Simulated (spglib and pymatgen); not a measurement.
Space group C2/m (No. 12); a = 13.136 Å, b = 8.702 Å, c = 5.771 Å, α = 90.00°, β = 91.26°, γ = 90.00°

```
atom  site  symmetry       x       y       z
----  ----  --------  ------  ------  ------
Y       2a       2/m  0.0000  0.0000  0.0000
Y       4i         m  0.3748  0.0000  0.6160
Ni      2c       2/m  0.5000  0.5000  0.5000
Ni      4i         m  0.3779  0.0000  0.1277
Ni      4i         m  0.1624  0.0000  0.7027
Ni      4i         m  0.1821  0.0000  0.2708
Ni      8j         1  0.2809  0.2362  0.3022
Ni      8j         1  0.1274  0.2494  0.0726
Ni      8j         1  0.0299  0.2597  0.6984
B       4g         2  0.0000  0.3846  0.0000
B       8j         1  0.2540  0.3958  0.0243
B       8j         1  0.1179  0.1822  0.4303
```

Task: Which reflections appear in the electron diffraction pattern down [112]?

Result: one of each Friedel pair, out to 0.64 1/Å (kinematic intensities, thin crystal, no double diffraction; above 0.5 % of the strongest):

| hkl | g (1/Å) | d (Å) | I (%) |
|---|---|---|---|
| 0 2 -1 | 0.288 | 3.474 | 1.2 |
| 1 -3 1 | 0.394 | 2.538 | 15 |
| 3 -3 0 | 0.414 | 2.418 | 14 |
| 4 -2 -1 | 0.416 | 2.402 | 46 |
| 3 1 -2 | 0.427 | 2.344 | 100 |
| 2 2 -2 | 0.440 | 2.271 | 20 |
| 4 0 -2 | 0.456 | 2.191 | 12 |
| 1 3 -2 | 0.494 | 2.026 | 23 |
| 2 -4 1 | 0.515 | 1.940 | 4.0 |
| 5 -1 -2 | 0.522 | 1.916 | 17 |
| 5 -3 -1 | 0.539 | 1.854 | 1.1 |
| 4 -4 0 | 0.551 | 1.814 | 12 |
| 0 4 -2 | 0.576 | 1.737 | 31 |
| 6 -2 -2 | 0.612 | 1.634 | 1.0 |
| 4 2 -3 | 0.640 | 1.564 | 8.3 |
| 3 -5 1 | 0.644 | 1.554 | 6.5 |

The structure is the DFT-relaxed one (GGA, GGA+U or r2SCAN) of Materials Project entry mp-1199550. Worked out with spglib and pymatgen to 0.01 Å.
